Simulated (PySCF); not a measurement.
Gas-phase reaction: 4 NH3 + 2 Si = 2 H3SiNH2 + N2H2

Method: PySCF energies (xtb for GFN2) plus ideal-gas RRHO corrections (1 bar). † marks an energy on the PBE0/def2-TZVP geometry and frequencies; other levels use their own. CCSD(T) freezes the core. Open shells (unrestricted): Si (multiplicity 3, electronic degeneracy 9); the rest are closed-shell singlets. GFN2 has no spin-polarisation term. Spin-orbit splitting is ignored; it lowers the true energy and changes the entropy of Si. H3SiNH2: computed as isolated molecules; such fragments, hydroxides, amides, oligomers or adducts are transient or little studied in the gas. CCSD(T) isn't extrapolated to the basis-set limit; its ΔH°(298 K) is -585.7 kJ in def2-SVP and -599.7 kJ in def2-TZVPP. The harmonic model lacks anharmonicity and excited electronic states, which grow with temperature; levels with a mode under 35 cm⁻¹ are left out. Internal rotation in H3SiNH2 is treated as a harmonic vibration of one conformer, which makes the entropy rough.

| level | ΔE electronic, kJ | ΔH°(298 K), kJ | ΔS°(298 K), J/K | ΔG°(1000 K), kJ |
|---|---|---|---|---|
| CCSD(T)/def2-SVP† | -547 | -586 | -360 | -230 |
| GFN2-xTB | -882 | -925 | -362 | -571 |
| PBE/def2-TZVP† | -584 | -623 | -360 | -267 |
| PBE0/def2-SVP† | -597 | -636 | -360 | -280 |
| r2SCAN/def2-TZVP† | -607 | -645 | -360 | -289 |
ΔH° is lowest at GFN2-xTB and highest at CCSD(T)/def2-SVP†. No reference value is set beside these.
